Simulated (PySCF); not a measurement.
Gas-phase reaction: Sr + F2 = SrF2

Computed with PySCF and rigid-rotor harmonic-oscillator thermochemistry at 1 bar. 'Table' is the NASA 1993 thermochemical table (part measured, part estimated). † marks an energy on the PBE0/def2-TZVP geometry and frequencies. CCSD(T) freezes the core. All species are closed-shell singlets. Sr: scalar-relativistic def2 core potential, no spin-orbit coupling. CCSD(T) isn't extrapolated to the basis-set limit. The table's entry may be an old estimate for SrF2 (not checked at source).

CCSD(T)/def2-SVP† gives ΔH°(298 K) = -862.0 kJ.

Problem. What does BLYP/def2-TZVP† give, and where does the table lie?

Solution. BLYP/def2-TZVP†: -894.8 kJ. Table: -930.1 kJ.
